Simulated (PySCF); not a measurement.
Gas-phase reaction: 2 vinylsilane + C3H4 (propyne) = Si2C + 2 C3H8

Method: PySCF energies (xtb for GFN2) plus ideal-gas RRHO corrections (1 bar). † marks an energy on the PBE0/def2-TZVP geometry and frequencies; other levels use their own. 6-31G* has spherical d functions here. All species are closed-shell singlets. B3LYP is the form with VWN-RPA correlation. Warning, point group unlike the PBE0 one: Si2C (B3LYP/6-31G*, GFN2-xTB).

```
level              ΔH°(298 K), kJ
-----------------  --------------
B3LYP/6-31G*                  -63
GFN2-xTB                       98
HF/def2-TZVP†                  54
PBE0/def2-SVP†         (withheld)
r2SCAN/def2-TZVP†      (withheld)
```

What belongs in the gaps?


- PBE0/def2-SVP†, ΔH°(298 K), kJ: -55
- r2SCAN/def2-TZVP†, ΔH°(298 K), kJ: -15
